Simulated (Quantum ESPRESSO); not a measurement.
```
Rb2TlI6Sb
1.0
    0.00000     6.33160     6.33160
    6.33160     0.00000     6.33160
    6.33160     6.33160     0.00000
Rb Tl Sb I
2 1 1 6
Direct
  0.75000   0.75000   0.75000
  0.25000   0.25000   0.25000
  0.50000   0.50000   0.50000
  0.00000   0.00000   0.00000
  0.76083   0.23917   0.23917
  0.23917   0.76083   0.76083
  0.23917   0.76083   0.23917
  0.76083   0.23917   0.76083
  0.23917   0.23917   0.76083
  0.76083   0.76083   0.23917
```
Geometry: a computed entry of the Materials Project; it was not checked against measured cells. It is Rb2TlSbI6 in Fm-3m; whether this form has been observed was not checked. Stability against distortions was not tested.

A lattice sum over point charges, one formal value an element (Rb +1, Tl +1, Sb +3, I -1), with no Sternheimer factor, costs far less than a self-consistent run. Taken along the main axis of each site's self-consistent tensor, it gives:

| site | V along that axis, point charges (a.u.) |
|---|---|
| I (atoms 5, 6, 7, 8, 9, 10) | 0.028 |

### Question
How do the values of PBE PAW (JTH datasets; density from pw.x of a modified build of Quantum ESPRESSO, gradients reconstructed from it by a script) compare?

### Answer
```csv
site,"Vzz, PAW (a.u.)",PAW over point charges
I,4.528,160
```
  Cores are frozen. I had no test against all-electron runs. Spin–orbit coupling is left out, a limit on I.
